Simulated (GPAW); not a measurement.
# Foreign atoms in a Li chain: which ones block the current?

One atom thick, a chain of Li offers 1 channel a spin at the Fermi level. How much of the current survives when a foreign atom sits in the chain or at its side?

**Method.** GPAW 26.7.0 in a basis of numerical atomic orbitals with PAW setups; lead and junction are solved self-consistently in repeated cells 9 Å or more across, their Hamiltonian and overlap matrices go into Green's functions with semi-infinite leads (ASE), and T is the Landauer transmission at zero bias, at the junction cell's Fermi level, for one spin or as the mean of both where a run is spin-polarised. Basis dzp and PBE unless a column says otherwise. The structures were built from estimated bond lengths and not relaxed.

Results:

```
atom                              place   T, dzp  T, minimal basis
  Na           on top of one chain atom    0.993             0.962
  Ag                        two in line    0.949             0.954
  Ge                    beside one bond    0.756              0.53
  Pd           on top of one chain atom    0.732             0.815
  Si           on top of one chain atom    0.526              0.74
  Pt           on top of one chain atom    0.103            0.0847
   P                        two in line   0.0174            0.0753
  Cl  in line, replacing one chain atom  0.00566             0.034
```

**Answer.** T at the Fermi level runs from 0.993 (Na on top) down to 0.00566 (Cl in line), against 1 open channel a spin in the clean chain. The minimal basis misses the dzp value by a median factor of 1.31 and by 6.0 at worst, to be set beside the factor of 175 between the ends of the table.

What the numbers leave out: An evenly spaced straight chain is an idealisation of an electrode: free chains dimerise or zigzag, and their density of states has sharper edges than a bulk metal's. Once the lead is aligned to the junction's end layer, its own Fermi level lies within 0.01 eV of the zero used here in the dzp runs. No run was spin-polarised, so magnetic states weren't tested. Spin-orbit coupling is left out, which matters for the heavier atoms here. Element, place and number of foreign atoms change together from row to row, so the order can't be credited to the element alone. T at one energy can sit on the flank of a resonance and move with small shifts of the Fermi level. Junctions whose dzp lead is shut at the Fermi level or whose end layer misses the lead by over 0.25 eV were left out, as were H in line (its neighbours overlap directly) and, where atoms were relaxed, moves over 0.6 Å, which change the site.

Wall times in the study that this comes from, which may hold more runs than are used here (GPAW, transmission, PBE, LCAO, k-mesh 1×1×3, basis dzp; sz(dzp), transverse mesh 1×1), on shared hosts:

| formula | atoms | hardware | runs | wall time |
| --- | --- | --- | --- | --- |
| NaLi11 | 12 | 1 thread of Arm Neoverse V2 | 2 | 17 to 25 s each |
| Li5Ag | 12 | 1 thread of Arm Neoverse V2 | 2 | 18 to 26 s each |
| Li10Ge | 11 | 1 thread of Arm Neoverse N1 | 2 | 32 to 49 s each |
| Li11Pd | 12 | 1 thread of Arm Neoverse N1 | 2 | 47 to 61 s each |
| Li11Si | 12 | 1 thread of Arm Neoverse V2 | 2 | 19 to 28 s each |
| Li11Pt | 12 | 1 thread of Arm Neoverse V1 | 2 | 25 to 35 s each |
| Li5P | 12 | 1 thread of Arm Neoverse N1 | 2 | 33 to 45 s each |
| Li10Cl | 11 | 2 threads of AMD EPYC 7R43 (Zen 3) | 2 | 58 to 62 s each |

[Logs are printed without paths, hosts, clocks, repeated set-up lines and the standing remarks that a program may print on its own settings, such as how far it seeks lower states.]
